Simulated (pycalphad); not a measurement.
Freezing of Al-Sn-Zn alloys with rising Sn

Computed with pycalphad from the COST 507 light-alloy database (1999), at 1 atm. The database dates from 1999; later assessments differ in places, in temperatures and in the compounds included. Phase fractions are per mole of atoms.

Scheil-Gulliver runs (no diffusion in the solid, steps of 2 K) beside full equilibrium.

| alloy | liquidus (K) | Scheil, half solid (K) | Scheil, 80 % solid (K) | Scheil, invariant end (K) | liquid left at that end | equilibrium solidus (K) |
|---|---|---|---|---|---|---|
| Al-6.25Sn-2.33Zn (at.%) | 893 | 871 | 840 | 471 | 0.07 | 486 |
| Al-9.38Sn-2.33Zn (at.%) | 883 | 861 | 819 | 471 | 0.09 | 486 |
| Al-12.5Sn-2.33Zn (at.%) | 875 | 855 | 779 | 471 | 0.10 | 485 |
